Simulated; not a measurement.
## Hyperfine shifts in LiVP2H2O8 from spin-polarised DFT

Wanted: contact shifts and dipolar anisotropies of 7Li, 31P and 1H in paramagnetic LiVP2H2O8 at 298 K.

Calculated with an electronic-structure code; DFT, PBEsol+U, plane-wave PAW, default files (PAW set soft_2), collinear spin, scalar-relativistic.

### Step 1. Starting point

Symmetry: P2_12_12, No. 18, orthorhombic system. The conventional cell has a = 6.936 Å, b = 7.966 Å, c = 5.385 Å, α = 90.00°, β = 90.00°, γ = 90.00°. Nearest to V lie 6 O at 1.98 to 2.11 Å. Nearest to P lie 4 O at 1.53 to 1.59 Å. O has 1 P at 1.54 Å and 1 V at 2.04 Å and 1 Li at 2.19 Å nearest. Nearest to O lie 1 P at 1.55 Å and 1 H at 1.61 Å and 1 V at 2.11 Å. Nearest to O lie 1 H at 1.03 Å and 1 P at 1.59 Å and 1 Li at 1.97 Å. Nearest to O lie 1 P at 1.53 Å and 1 V at 1.98 Å. Farther neighbours and most contacts between anions are not listed.

The cell is a computed entry of the Materials Project; it need not be the form that is stable at ambient conditions. The atoms were relaxed beforehand at this level of theory at fixed cell, with all moments parallel.

### Step 2. Saturated spin state

The hyperfine field is read from the state with all V moments parallel, which stands for the saturated paramagnet. A Hubbard U holds the open shell closer to the ion than the plain functional does, which changes how much spin reaches the ligands.

input.yaml

```yaml
crystal:
  lattice:
    - [6.9360960005, 0.0, 0.0]
    - [0.0, 7.9663870003, 0.0]
    - [0.0, 0.0, 5.3846110005]
  atoms:
    - { symbol: V, position: [0.0, 0.0, 0.2434900415], spin: 2.0 }
    - { symbol: V, position: [0.5, 0.5, 0.7565099585], spin: 2.0 }
    - { symbol: P, position: [0.7139551606, 0.6566901426, 0.2637114165] }
    - { symbol: P, position: [0.2860448394, 0.3433098574, 0.2637114165] }
    - { symbol: P, position: [0.7860448394, 0.1566901426, 0.7362885835] }
    - { symbol: P, position: [0.2139551606, 0.8433098574, 0.7362885835] }
    - { symbol: O, position: [0.2023540294, 0.9439991674, 0.9801891812] }
    - { symbol: O, position: [0.7976459706, 0.0560008326, 0.9801891812] }
    - { symbol: O, position: [0.7023540294, 0.5560008326, 0.0198108188] }
    - { symbol: O, position: [0.2976459706, 0.4439991674, 0.0198108188] }
    - { symbol: O, position: [0.9107063536, 0.7477549239, 0.2753591655] }
    - { symbol: O, position: [0.5428972875, 0.7897968655, 0.2705069282] }
    - { symbol: O, position: [0.4571027125, 0.2102031345, 0.2705069282] }
    - { symbol: O, position: [0.0892936464, 0.2522450761, 0.2753591655] }
    - { symbol: O, position: [0.6938063642, 0.5466391194, 0.4954866262] }
    - { symbol: O, position: [0.3061936358, 0.4533608806, 0.4954866262] }
    - { symbol: O, position: [0.1938063642, 0.9533608806, 0.5045133738] }
    - { symbol: O, position: [0.8061936358, 0.0466391194, 0.5045133738] }
    - { symbol: O, position: [0.0428972875, 0.7102031345, 0.7294930718] }
    - { symbol: O, position: [0.5892936464, 0.2477549239, 0.7246408345] }
    - { symbol: O, position: [0.4107063536, 0.7522450761, 0.7246408345] }
    - { symbol: O, position: [0.9571027125, 0.2897968655, 0.7294930718] }
    - { symbol: Li, position: [0.0, 0.5, 0.9128848033] }
    - { symbol: Li, position: [0.5, 0.0, 0.0871151967] }
    - { symbol: H, position: [0.483181772, 0.7874341365, 0.4449656514] }
    - { symbol: H, position: [0.516818228, 0.2125658635, 0.4449656514] }
    - { symbol: H, position: [0.983181772, 0.7125658635, 0.5550343486] }
    - { symbol: H, position: [0.016818228, 0.2874341365, 0.5550343486] }
magnetization:
  spin_polarized: true
kpoints:
  mp_grid: { grid: [4, 3, 5] }
scf:
  lower_state_search: "off"
  occupations: { method: fermi_dirac, width: 0.02 }
hamiltonian:
  xc: pbesol
  hubbard: [{ species: V, l: d, u_eff: 3.25 }]
output:
  efg:
    contact_densities: true
    quadrupole_moments_barn: { V: -0.052, O: -0.02558, Li: -0.0401, H: 0.00285783 }
  forces: false
  write_density: true
  write_potential: true
  elf: true
  volumetric_format: npy
```

The run is started by

```sh
$ dft run input.yaml --threads 8 --pin off --max-ram 16384MiB --backend cpu --events-out ev --progress --plain --runs-dir out
```

Numbers of over 12 decimals in the logs are rounded to 6 here.

What it wrote:

```text
[a pick of lines, long numbers rounded; other set-up, energy and force rows are left out]
Functional definition: PBEsol
Crystal: 28 atoms, lattice volume = 297.530 Å³
Basis set: ecut = 420 eV, 5821 PW (Γ)
Symmetry: 4 space group operations
Magnetic group: BNS 18.16 (UNI 114), of the structure as read, at distance tolerance 6.7e-5 Å
k-points: 18 of 60 (time reversal used)
Functional: x = pbesol(κ = 0.804, μ = 0.123457), c = pbesol(β = 0.046)
SCF iter   1: F=—  HF=-18198.512566 eV  |F-HF|=—  |Δ(HF+E_count)|=         —  Δρ=9.49e-2 (↑9.49e-2 ↓5.72e-2)  dr2=9.59e1  dr2_m=2.04e0  M=4.177 μB ∫|m|=6.946 μB  β_m=1.00  ethr=3.10e-3  ⟨swp⟩=7.2  Hψ=17263  notcnv=0  defer=233
preconditioner: auto → Kerker (q_TF=auto, 2.439 Å⁻¹)  [metal: Δε(μ)=0.009 eV  Ē_g=15.157 eV  σ=0.020 eV  W_gap=0.12  n_scr=70 (ndim 8)  ℏωp=24.7 eV  f_vac=0.036  D(μ)=6.09/eV (n_scr^D=34)]
SCF iter   2: F=—  HF=-18188.192403 eV  |F-HF|=—  |Δ(HF+E_count)|=    1.03e1  Δρ=3.88e-2 (↑3.88e-2 ↓3.37e-2)  dr2=1.65e1  dr2_m=3.72e-1  M=4.000 μB ∫|m|=5.420 μB  β_m=0.30  ethr=3.10e-3  ⟨swp⟩=3.5  Hψ=7912  notcnv=0  defer=788
SCF iter   3: F=—  HF=-18185.975829 eV  |F-HF|=—  |Δ(HF+E_count)|=    2.22e0  Δρ=2.46e-2 (↑2.46e-2 ↓2.06e-2)  dr2=6.34e0  dr2_m=2.69e-1  M=4.000 μB ∫|m|=5.333 μB  β_m=0.30  ethr=3.10e-3  ⟨swp⟩=2.8  Hψ=5991  notcnv=0  defer=788
SCF iter   4: F=—  HF=-18185.274949 eV  |F-HF|=—  |Δ(HF+E_count)|=   7.01e-1  Δρ=1.77e-2 (↑1.77e-2 ↓1.36e-2)  dr2=1.42e0  dr2_m=2.85e-1  M=4.000 μB ∫|m|=5.040 μB  β_m=0.30  ethr=3.10e-3  ⟨swp⟩=3.1  Hψ=5908  notcnv=0  defer=843
SCF iter   5: F=—  HF=-18185.530853 eV  |F-HF|=—  |Δ(HF+E_count)|=   2.56e-1  Δρ=1.19e-2 (↑1.19e-2 ↓7.40e-3)  dr2=2.98e-1  dr2_m=2.11e-1  M=4.000 μB ∫|m|=4.791 μB  β_m=0.30  ethr=9.37e-4  ⟨swp⟩=3.8  Hψ=6775  notcnv=0  defer=838
SCF iter   6: F=—  HF=-18185.844978 eV  |F-HF|=—  |Δ(HF+E_count)|=   3.14e-1  Δρ=9.10e-3 (↑9.10e-3 ↓6.24e-3)  dr2=1.93e-1  dr2_m=1.25e-1  M=4.000 μB ∫|m|=4.694 μB  β_m=0.30  ethr=1.96e-4  ⟨swp⟩=3.1  Hψ=3483  notcnv=0  defer=838
SCF iter   7: F=—  HF=-18186.050412 eV  |F-HF|=—  |Δ(HF+E_count)|=   2.05e-1  Δρ=6.97e-3 (↑2.93e-3 ↓6.97e-3)  dr2=1.18e-1  dr2_m=5.07e-2  M=4.000 μB ∫|m|=4.690 μB  β_m=1.00  ethr=1.27e-4  ⟨swp⟩=3.5  Hψ=6954  notcnv=0  defer=839
SCF iter   8: F=—  HF=-18186.140761 eV  |F-HF|=—  |Δ(HF+E_count)|=   9.03e-2  Δρ=2.09e-3 (↑1.00e-3 ↓2.09e-3)  dr2=1.99e-2  dr2_m=2.42e-3  M=4.000 μB ∫|m|=4.565 μB  β_m=0.30  ethr=7.73e-5  ⟨swp⟩=2.9  Hψ=6187  notcnv=0  defer=834
SCF iter   9: F=—  HF=-18186.192891 eV  |F-HF|=—  |Δ(HF+E_count)|=   5.21e-2  Δρ=1.43e-3 (↑1.43e-3 ↓1.10e-3)  dr2=3.74e-3  dr2_m=3.59e-3  M=4.000 μB ∫|m|=4.512 μB  β_m=0.30  ethr=1.31e-5  ⟨swp⟩=3.1  Hψ=6050  notcnv=0  defer=829
SCF iter  10: F=—  HF=-18186.220814 eV  |F-HF|=—  |Δ(HF+E_count)|=   2.79e-2  Δρ=1.29e-3 (↑1.29e-3 ↓9.24e-4)  dr2=3.28e-3  dr2_m=2.89e-3  M=4.000 μB ∫|m|=4.480 μB  β_m=0.65  ethr=2.46e-6  ⟨swp⟩=2.4  Hψ=4660  notcnv=0  defer=827
preconditioner: auto → Resta (q_TF=auto, 2.439 Å⁻¹)  ε∞=3.6  [insulator: Δε(μ)=1.560 eV  Ē_g=15.399 eV  σ=0.020 eV  W_gap=1.00  n_scr=70 (ndim 8)  ℏωp=24.7 eV  f_vac=0.115  D(μ)=0.00/eV (n_scr^D=0)  ε∞_Penn≈3.6]
SCF iter  11: F=—  HF=-18186.257509 eV  |F-HF|=—  |Δ(HF+E_count)|=   3.67e-2  Δρ=4.44e-4 (↑3.90e-4 ↓4.44e-4)  dr2=6.10e-4  dr2_m=2.97e-4  M=4.000 μB ∫|m|=4.380 μB  β_m=0.79  ethr=2.16e-6  ⟨swp⟩=2.8  Hψ=6202  notcnv=0  defer=827
SCF iter  12: F=—  HF=-18186.258168 eV  |F-HF|=—  |Δ(HF+E_count)|=   6.59e-4  Δρ=3.22e-4 (↑3.22e-4 ↓1.20e-4)  dr2=4.31e-4  dr2_m=6.01e-5  M=4.000 μB ∫|m|=4.369 μB  β_m=0.77  ethr=4.01e-7  ⟨swp⟩=2.8  Hψ=7033  notcnv=0  defer=826
SCF iter  13: F=—  HF=-18186.258253 eV  |F-HF|=—  |Δ(HF+E_count)|=   8.56e-5  Δρ=1.03e-4 (↑1.03e-4 ↓8.16e-5)  dr2=8.33e-5  dr2_m=4.73e-6  M=4.000 μB ∫|m|=4.365 μB  β_m=0.80  ethr=2.83e-7  ⟨swp⟩=2.1  Hψ=5978  notcnv=0  defer=826
SCF iter  14: F=—  HF=-18186.258648 eV  |F-HF|=—  |Δ(HF+E_count)|=   3.95e-4  Δρ=5.22e-5 (↑5.22e-5 ↓4.15e-5)  dr2=1.65e-5  dr2_m=8.23e-7  M=4.000 μB ∫|m|=4.363 μB  β_m=0.77  ethr=5.48e-8  ⟨swp⟩=2.1  Hψ=5973  notcnv=0  defer=826
SCF iter  15: F=—  HF=-18186.258652 eV  |F-HF|=—  |Δ(HF+E_count)|=   3.74e-6  Δρ=2.16e-5 (↑2.16e-5 ↓1.24e-5)  dr2=1.39e-6  dr2_m=3.41e-7  M=4.000 μB ∫|m|=4.363 μB  β_m=0.88  ethr=1.08e-8  ⟨swp⟩=2.4  Hψ=5426  notcnv=0  defer=826
SCF iter  16: F=—  HF=-18186.258654 eV  |F-HF|=—  |Δ(HF+E_count)|=   2.62e-6  Δρ=9.26e-6 (↑9.26e-6 ↓6.47e-6)  dr2=2.63e-7  dr2_m=6.32e-8  M=4.000 μB ∫|m|=4.363 μB  β_m=0.94  ethr=9.18e-10  ⟨swp⟩=2.9  Hψ=5865  notcnv=0  defer=826
SCF iter  17: F=—  HF=-18186.258655 eV  |F-HF|=—  |Δ(HF+E_count)|=   6.43e-7  Δρ=8.07e-6 (↑8.07e-6 ↓5.83e-6)  dr2=3.40e-7  dr2_m=1.94e-8  M=4.000 μB ∫|m|=4.364 μB  β_m=0.92  ethr=6.58e-11  ⟨swp⟩=16.4  Hψ=21642  notcnv=0
SCF iter  18: F=-18186.258655 eV  HF=-18186.258655 eV  |F-HF|=3.66e-8  |Δ(HF+E_count)|=   1.40e-7  Δρ=4.67e-6 (↑4.67e-6 ↓2.12e-6)  dr2=5.24e-8  dr2_m=1.30e-8  M=4.000 μB ∫|m|=4.364 μB  ethr=6.58e-11  ⟨swp⟩=1.7  Hψ=9806  notcnv=0
SCF 1 converged in 18 iterations: F = -18186.258655 eV  dr2 = 5.24e-8
SCF converged after 18 iterations
Magnetization: 4.0000 μB (78.0000 up, 74.0000 down)
Absolute magnetization: 4.3684 μB (∫|ρ↑−ρ↓|, with the PAW one-centre terms)
[...]
electrostatic potential = -619.079435 V   contact ρ = 2142.223420 e/Å³   contact ρ_s (e/Å³): all electrons -0.097556, valence -0.111095
  atom  11  O  V_zz =    +8.930947   η = 0.4161   by run symmetry: allowed   C_q = -5.5240 MHz
            electrostatic potential = -619.127105 V   contact ρ = 2142.536654 e/Å³   contact ρ_s (e/Å³): all electrons -0.074497, valence -0.081041
  atom  12  O  V_zz =   +10.825244   η = 0.9953   by run symmetry: allowed   C_q = -6.6956 MHz
            electrostatic potential = -618.411049 V   contact ρ = 2141.512174 e/Å³   contact ρ_s (e/Å³): all electrons +0.028205, valence +0.030855
  atom  13  O  V_zz =   +10.825244   η = 0.9953   by run symmetry: allowed   C_q = -6.6956 MHz
            electrostatic potential = -618.411049 V   contact ρ = 2141.512174 e/Å³   contact ρ_s (e/Å³): all electrons +0.028205, valence +0.030855
  atom  14  O  V_zz =    +8.930947   η = 0.4161   by run symmetry: allowed   C_q = -5.5240 MHz
            electrostatic potential = -619.127105 V   contact ρ = 2142.536654 e/Å³   contact ρ_s (e/Å³): all electrons -0.074497, valence -0.081041
  atom  15  O  V_zz =    +9.488150   η = 0.1381   by run symmetry: allowed   C_q = -5.8686 MHz
            electrostatic potential = -619.355611 V   contact ρ = 2142.469483 e/Å³   contact ρ_s (e/Å³): all electrons -0.098874, valence -0.115422
  atom  16  O  V_zz =    +9.488150   η = 0.1381   by run symmetry: allowed   C_q = -5.8686 MHz
            electrostatic potential = -619.355611 V   contact ρ = 2142.469483 e/Å³   contact ρ_s (e/Å³): all electrons -0.098874, valence -0.115422
  atom  17  O  V_zz =    +9.488150   η = 0.1381   by run symmetry: allowed   C_q = -5.8686 MHz
            electrostatic potential = -619.355611 V   contact ρ = 2142.469483 e/Å³   contact ρ_s (e/Å³): all electrons -0.098874, valence -0.115422
  atom  18  O  V_zz =    +9.488150   η = 0.1381   by run symmetry: allowed   C_q = -5.8686 MHz
            electrostatic potential = -619.355611 V   contact ρ = 2142.469483 e/Å³   contact ρ_s (e/Å³): all electrons -0.098874, valence -0.115422
  atom  19  O  V_zz =   +10.825244   η = 0.9953   by run symmetry: allowed   C_q = -6.6956 MHz
            electrostatic potential = -618.411049 V   contact ρ = 2141.512174 e/Å³   contact ρ_s (e/Å³): all electrons +0.028205, valence +0.030855
  atom  20  O  V_zz =    +8.930947   η = 0.4161   by run symmetry: allowed   C_q = -5.5240 MHz
            electrostatic potential = -619.127105 V   contact ρ = 2142.536654 e/Å³   contact ρ_s (e/Å³): all electrons -0.074497, valence -0.081041
  atom  21  O  V_zz =    +8.930947   η = 0.4161   by run symmetry: allowed   C_q = -5.5240 MHz
            electrostatic potential = -619.127105 V   contact ρ = 2142.536654 e/Å³   contact ρ_s (e/Å³): all electrons -0.074497, valence -0.081041
  atom  22  O  V_zz =   +10.825244   η = 0.9953   by run symmetry: allowed   C_q = -6.6956 MHz
            electrostatic potential = -618.411049 V   contact ρ = 2141.512174 e/Å³   contact ρ_s (e/Å³): all electrons +0.028205, valence +0.030855
  atom  23  Li V_zz =    +0.160683   η = 0.4344   by run symmetry: allowed   C_q = -0.1558 MHz
            electrostatic potential = -167.197298 V   contact ρ = 92.893439 e/Å³   contact ρ_s (e/Å³): all electrons +0.003425, valence +0.003335
  atom  24  Li V_zz =    +0.160683   η = 0.4344   by run symmetry: allowed   C_q = -0.1558 MHz
            electrostatic potential = -167.197298 V   contact ρ = 92.893439 e/Å³   contact ρ_s (e/Å³): all electrons +0.003425, valence +0.003335
  atom  25  H  V_zz =    +2.294563   η = 0.1724   by run symmetry: allowed   C_q = +0.1586 MHz
            electrostatic potential = -36.342494 V   contact ρ = 2.491376 e/Å³   contact ρ_s (e/Å³): all electrons +0.000883, valence +0.000879
  atom  26  H  V_zz =    +2.294563   η = 0.1724   by run symmetry: allowed   C_q = +0.1586 MHz
            electrostatic potential = -36.342494 V   contact ρ = 2.491376 e/Å³   contact ρ_s (e/Å³): all electrons +0.000883, valence +0.000879
  atom  27  H  V_zz =    +2.294563   η = 0.1724   by run symmetry: allowed   C_q = +0.1586 MHz
            electrostatic potential = -36.342494 V   contact ρ = 2.491376 e/Å³   contact ρ_s (e/Å³): all electrons +0.000883, valence +0.000879
  atom  28  H  V_zz =    +2.294563   η = 0.1724   by run symmetry: allowed   C_q = +0.1586 MHz
            electrostatic potential = -36.342494 V   contact ρ = 2.491376 e/Å³   contact ρ_s (e/Å³): all electrons +0.000883, valence +0.000879
--- Band table (eV; the first three rows and the last of 36) ---
  k-point 0 ↑: bands = ["-60.3728", "-60.3728", "-38.8324", "-38.8324", "-34.4699", "-34.4698", "-34.3483", "-34.3482", "-34.0338", "-34.0338", "-17.2111", "-17.0106", "-16.7403", "-16.7211", "-15.2547", "-15.2299", "-14.8058", "-14.7784", "-14.2401", "-14.0656", "-14.0427", "-14.0147", "-14.0139", "-13.9229", "-13.9031", "-13.8719", "-5.2893", "-5.0959", "-4.5505", "-4.3078", "-3.4669", "-3.1240", "-3.1178", "-2.859 [...]
  k-point 1 ↑: bands = ["-60.3728", "-60.3728", "-38.8324", "-38.8324", "-34.4698", "-34.4698", "-34.3483", "-34.3483", "-34.0338", "-34.0338", "-17.1729", "-16.9995", "-16.7523", "-16.7296", "-15.2339", "-15.2116", "-14.8117", "-14.7915", "-14.2879", "-14.0928", "-14.0432", "-14.0273", "-14.0204", "-13.9264", "-13.9033", "-13.8814", "-5.2037", "-5.0468", "-4.4959", "-4.3303", "-3.3729", "-3.1161", "-3.0041", "-2.851 [...]
  k-point 2 ↑: bands = ["-60.3728", "-60.3728", "-38.8324", "-38.8324", "-34.4698", "-34.4698", "-34.3484", "-34.3484", "-34.0338", "-34.0338", "-17.0978", "-16.9798", "-16.7857", "-16.7452", "-15.1995", "-15.1785", "-14.8162", "-14.8111", "-14.3198", "-14.2448", "-14.0420", "-14.0334", "-13.9943", "-13.9291", "-13.9039", "-13.8987", "-5.0988", "-4.9582", "-4.3774", "-4.3550", "-3.1210", "-3.1040", "-2.8612", "-2.829 [...]
  k-point 17 ↓: bands = ["-58.4582", "-58.4582", "-38.8315", "-38.8315", "-32.9075", "-32.9075", "-32.6248", "-32.6248", "-31.6556", "-31.6556", "-16.9386", "-16.9386", "-16.8775", "-16.8775", "-15.0096", "-15.0096", "-14.9826", "-14.9826", "-14.2742", "-14.2742", "-14.0177", "-14.0177", "-13.9631", "-13.9631", "-13.9050", "-13.9050", "-4.7370", "-4.7370", "-4.6744", "-4.6744", "-2.9818", "-2.9818", "-2.8097", "-2.80 [...]
Occupation matrices written to <dir>
[key lines of the parts left out:]
Free energy (F): -18186.258655 eV
Fermi energy:    5.350787 eV
```

Wall time 16 s (8 threads of Intel Xeon 6975P-C (Granite Rapids), shared host); peak memory 2.1 GiB; 2 min of CPU time.

The cell holds 4.00 μB on 2 V, so S = 1.00. The contact field is B = (2μ₀/3) μB ρ_s, 7.769 T for 1 e/Å³, and A_iso = γB/(2πS) sums over all ions. The valence part leaves out the polarisation of the shells that the files keep in the core (H has none; for Li and Na most or all inner electrons count as valence):

```csv
site,atom,atoms in cell,links to V,field (T),valence part (T),A_iso (MHz)
Li,23,2,2 V through links of 115° (2),0.0266,0.0259,0.440
P,3,4,3 V through links of 135 to 138° (3),1.55,1.52,26.8
H,25,4,no V linked through a nearest anion,0.00686,0.00683,0.292
O(1),7,4,bonded to 1 V at 2.04 Å,-0.758,-0.863,4.38
O(2),11,4,bonded to 1 V at 2.11 Å,-0.579,-0.630,3.34
O(3),12,4,no V within 3.2 Å,0.219,0.240,-1.27
O(4),15,4,bonded to 1 V at 1.98 Å,-0.768,-0.897,4.44
```

Spin density in the bc plane at fractional x = 0.017, with atoms of V and O and Li and H within 0.2 Å of it.

Ten even steps from '_' (0.0 e/Å³) to '@' (2.0 e/Å³), each cell a mean:
```
____________________________________________
____________________________________________
____________________________________________
____________________________________________
____________________________________________
____________________________________________
____________________________________________
____________________________________________
__..____________________________________....
**==____________________________________::++
@@==____________________________________::**
----..__________________________________::--
____________________________________________
____________________________________________
```
Columns run along b (8.0 Å), rows up along c (5.4 Å). Atoms in or near the plane, at fractional coordinates: V at (0.00, 0.24), O at (0.71, 0.73), Li at (0.50, 0.91), H at (0.29, 0.56).

(Continued in part 2 of 2.)

[Logs are printed without paths, hosts, clocks, repeated set-up lines and the standing remarks that a program may print on its own settings, such as how far it seeks lower states.]

[Hosts, paths, dates, database ids (printed as entryN), source tags and the programs' standing remarks are cut or masked in the printed files.]
